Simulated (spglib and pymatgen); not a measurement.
Simulated powder pattern, Co Kα, λ = 1.79026 Å (kinematic, ideal powder, no thermal factors, no anomalous dispersion; the 14 strongest lines at most, above 1 %, up to 2θ = 90°):

| 2θ (°) | I/Imax (%) |
|---|---|
| 20.08 | 20 |
| 28.55 | 7.6 |
| 37.89 | 22 |
| 40.64 | 100 |
| 45.90 | 20 |
| 49.97 | 16 |
| 52.79 | 8.7 |
| 61.11 | 7.6 |
| 66.80 | 10.0 |
| 70.17 | 12 |
| 82.74 | 6.6 |
| 83.09 | 6.8 |
| 87.41 | 12 |
| 88.33 | 7.8 |

Pick the candidate that matches the pattern.
A) Y2MgGe2, P4/mbm (No. 127), a = b = 7.2601 Å, c = 4.2386 Å, α = β = γ = 90.00°
B) Y(GeRh)2, I4/mmm (No. 139), a = b = 4.1110 Å, c = 10.3030 Å, α = β = γ = 90.00°
C) YMgIn, P-62m (No. 189), a = b = 7.5152 Å, c = 4.6675 Å, α = β = 90.00°, γ = 120.00°
D) Y2MgSe4, Fd-3m, origin choice 1 (No. 227), a = b = c = 11.6355 Å, α = β = γ = 90.00°

A, Y2MgGe2, P4/mbm (No. 127), a = b = 7.2601 Å, c = 4.2386 Å, α = β = γ = 90.00°

Other candidates: Y(GeRh)2, DFT-relaxed, Materials Project mp-4889; YMgIn, DFT-relaxed, Materials Project mp-21503; Y2MgSe4, DFT-relaxed, Materials Project mp-15803.

Structure: Materials Project mp-865747, relaxed with DFT. (spglib and pymatgen; tolerance 0.01 Å.)
